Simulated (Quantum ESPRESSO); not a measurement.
**Relaxation of the atoms of Li₂O (Fm-3m, 3 atoms in the cell) at several settings**

```xyz
3
Lattice="-2.3513 0.0000 2.3513 0.0000 2.3513 2.3513 -2.3513 2.3513 0.0000" Properties=species:S:1:pos:R:3 pbc="T T T"
Li    -3.5269     3.5269     3.5269
Li    -1.1756     1.1756     1.1756
O      0.0000     0.0000     0.0000
```

Base: LDA (PW92), PseudoDojo standard norm-conserving (LDA) pseudopotentials run with Quantum ESPRESSO. Its settings: ecutwfc = 85 Ry; occupations = fixed; potentials = {Li: Li.upf, O: O.upf}; K_POINTS = automatic 8 8 8 0 0 0; nbnd = 10; conv_thr = 1e-10 Ry; mixing_beta = 0.3. Starting volume 8.67 Å³ per atom.

Each line gives the change from the base single point and the result:

- atoms moved at random; calculation: scf → relax; tprnfor: true → default; tstress: true → default; ion_dynamics: default → bfgs: largest force (vector length) 0.011 eV/Å; relaxation steps 5; free energy against the base single point 0.0 meV/atom.
- atoms moved at random; calculation: scf → relax; tprnfor: true → default; tstress: true → default; ion_dynamics: default → damp: largest force (vector length) 0.016 eV/Å; free energy against the base single point 0.0 meV/atom.
- atoms moved at random; calculation: scf → relax; tprnfor: true → default; tstress: true → default; ion_dynamics: default → fire: largest force (vector length) 0.017 eV/Å; free energy against the base single point 0.0 meV/atom.
- atoms moved at random; calculation: scf → relax; tprnfor: true → default; tstress: true → default; upscale: default → 10: largest force (vector length) 0.011 eV/Å; relaxation steps 5; free energy against the base single point 0.0 meV/atom.
- atoms moved at random; calculation: scf → relax; tprnfor: true → default; tstress: true → default; trust_radius_max: default → 0.2: largest force (vector length) 0.011 eV/Å; relaxation steps 5; free energy against the base single point 0.0 meV/atom.
- atoms moved at random; calculation: scf → relax; tprnfor: true → default; tstress: true → default; etot_conv_thr: default → 1e-06 Ry; forc_conv_thr: default → 0.0001 Ry/bohr: largest force (vector length) 0.002 eV/Å; relaxation steps 9; free energy against the base single point 0.0 meV/atom.
- atoms moved at random; calculation: scf → relax; tprnfor: true → default; tstress: true → default; nstep: default → 3: the relaxation ended unconverged.

The starting cell comes from a database of computed structures (which also holds hypothetical and non-ambient phases and stackings), without a prior relaxation at this level. Its lattice was rescaled by a random factor within 2.5 % of one.
